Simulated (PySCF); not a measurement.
Gas-phase reaction: 2 SnHF₃ = SnF₄ + SnH₂F₂

Energies from PySCF (xtb for GFN2), thermal terms from the rigid-rotor harmonic-oscillator model, ideal gas at 1 bar. † marks an energy on the PBE0/def2-TZVP geometry and frequencies; other levels use their own. All species are closed-shell singlets. B3LYP is the form with VWN-RPA correlation. Sn: scalar-relativistic def2 core potential, no spin-orbit coupling. SnHF₃, SnH₂F₂: computed as isolated molecules; such fragments, hydroxides, amides, oligomers or adducts are transient or little studied in the gas. The harmonic model lacks anharmonicity and excited electronic states, which grow with temperature; levels with a mode under 35 cm⁻¹ are left out.

ΔH° and ΔS° at 298 K: B3LYP/def2-TZVP† 30 kJ, -8 J/K; BLYP/def2-TZVP† 30 kJ, -8 J/K; GFN2-xTB 41 kJ, -4 J/K; PBE0/def2-SVP† 30 kJ, -8 J/K; PBE0/def2-TZVP 29 kJ, -8 J/K; LDA/def2-TZVP† 33 kJ, -8 J/K.

Question: With the heat capacities included, give log10 K (1 bar) at 600, 800, 1000, 1400, 2500 K from B3LYP/def2-TZVP†, BLYP/def2-TZVP†, GFN2-xTB, PBE0/def2-SVP†, PBE0/def2-TZVP, LDA/def2-TZVP†.

Answer: 
| T (K) | B3LYP/def2-TZVP† | BLYP/def2-TZVP† | GFN2-xTB | PBE0/def2-SVP† | PBE0/def2-TZVP | LDA/def2-TZVP† |
|---|---|---|---|---|---|---|
| 600 | -3.1 | -3.0 | -3.8 | -3.1 | -3.0 | -3.3 |
| 800 | -2.4 | -2.4 | -2.9 | -2.4 | -2.3 | -2.6 |
| 1000 | -2.0 | -2.0 | -2.4 | -2.0 | -2.0 | -2.2 |
| 1400 | -1.6 | -1.6 | -1.8 | -1.6 | -1.5 | -1.7 |
| 2500 | -1.1 | -1.1 | -1.1 | -1.1 | -1.1 | -1.2 |
